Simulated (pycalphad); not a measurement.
# Phase fractions of Al-88.15W (wt.%)

CALPHAD calculation (pycalphad, COST 507 light-alloy database (1999)), 1 atm. No gas phase is included, though pure Al would boil below 3050 K. These are 1990s assessments: newer ones move some temperatures and phases. Phase fractions are per mole of atoms. Kinetics are ignored, which matters at the lower temperatures.

| T (K) | LIQUID | BCC_A2 | AL2W | AL4W |
|---|---|---|---|---|
| 3050 | 0.845 | 0.155 | - | - |
| 2950 | (withheld) | (withheld) | - | - |
| 2850 | 0.761 | 0.239 | - | - |
| 2750 | 0.730 | 0.270 | - | - |
| 2650 | 0.705 | 0.295 | - | - |
| 2550 | 0.682 | 0.318 | - | - |
| 2450 | 0.663 | 0.337 | - | - |
| 2350 | 0.645 | 0.355 | - | - |
| 2250 | 0.628 | 0.372 | - | - |
| 2150 | 0.612 | 0.388 | - | - |
| 2050 | 0.596 | 0.404 | - | - |
| 1950 | 0.580 | 0.420 | - | - |
| 1850 | - | 0.337 | 0.663 | - |
| 1750 | - | 0.345 | 0.655 | - |
| 1650 | - | 0.358 | 0.642 | - |
| 1550 | - | 0.500 | - | 0.500 |
| 1450 | - | 0.487 | - | 0.513 |
| 1350 | - | 0.476 | - | 0.524 |
| 1250 | - | (withheld) | - | (withheld) |
| 1150 | - | 0.457 | - | 0.543 |
| 1050 | - | 0.449 | - | 0.551 |
| 950 | - | 0.442 | - | 0.558 |
| 850 | - | 0.435 | - | 0.565 |
| 750 | - | 0.429 | - | 0.571 |
| 650 | - | 0.423 | - | 0.577 |
| 550 | - | 0.417 | - | 0.583 |

Fill in the missing entries.


- 2950, LIQUID: 0.798
- 2950, BCC_A2: 0.202
- 1250, BCC_A2: 0.466
- 1250, AL4W: 0.534

Database names, with the compositions (at.%) that they take in these runs: AL2W: Al 67 W 33; AL4W: Al 80 W 20. BCC_A2 is bcc.
